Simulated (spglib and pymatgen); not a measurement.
```cif
data_Cu3EuO8Pb2Sr2
_chemical_formula_sum 'Sr2 Eu1 Cu3 Pb2 O8'
_space_group_name_H-M_alt 'P4/mmm'
_space_group_IT_number 123
_space_group_name_Hall '-P 4 2'
_cell_length_a 3.84361
_cell_length_b 3.84361
_cell_length_c 16.12272
_cell_angle_alpha 90.000
_cell_angle_beta 90.000
_cell_angle_gamma 90.000
loop_
_atom_site_label
_atom_site_type_symbol
_atom_site_symmetry_multiplicity
_atom_site_Wyckoff_symbol
_atom_site_fract_x
_atom_site_fract_y
_atom_site_fract_z
_atom_site_occupancy
Sr1 Sr 2 g 0.00000 0.00000 0.22220 1
Eu1 Eu 1 a 0.00000 0.00000 0.00000 1
Cu1 Cu 1 b 0.00000 0.00000 0.50000 1
Cu2 Cu 2 h 0.50000 0.50000 0.10890 1
Pb1 Pb 2 h 0.50000 0.50000 0.38810 1
O1 O 4 i 0.00000 0.50000 0.09750 1
O2 O 2 g 0.00000 0.00000 0.38470 1
O3 O 2 h 0.50000 0.50000 0.25290 1
```

Problem. How many optical modes are there at Γ, of which symmetry, and which show in IR and Raman spectra?

Solution. Point group 4/mmm, 16 atoms in the primitive cell, 48 modes. Γ = 6A1g + B1g + 7Eg + 8A2u + B2u + 9Eu. Acoustic: A2u + Eu. IR active: 7A2u + 8Eu. Raman active: 6A1g + B1g + 7Eg. Silent: B2u. (Labels as in phonopy's character tables, standard setting.)…

Problem. State what symmetry allows for the dielectric, piezoelectric and elastic tensors.

Solution. 
| Item | Result |
|---|---|
| Point group | 4/mmm |
| Centre of inversion | yes |
| Chiral (Sohncke) group | no |
| Spontaneous polarisation | forbidden |
| Dielectric tensor | 2 independent; non-zero ε11, ε22, ε33 |
| Piezoelectric tensor | all zero |
| Elastic tensor | 6 independent; non-zero C11, C12, C13, C22, C23, C33, C44, C55, C66 |

(Cartesian frame: a along x, b in the xy plane; Voigt indices.)

Structure: Materials Project mp-20041, relaxed with DFT. (spglib and pymatgen; tolerance 0.01 Å.)
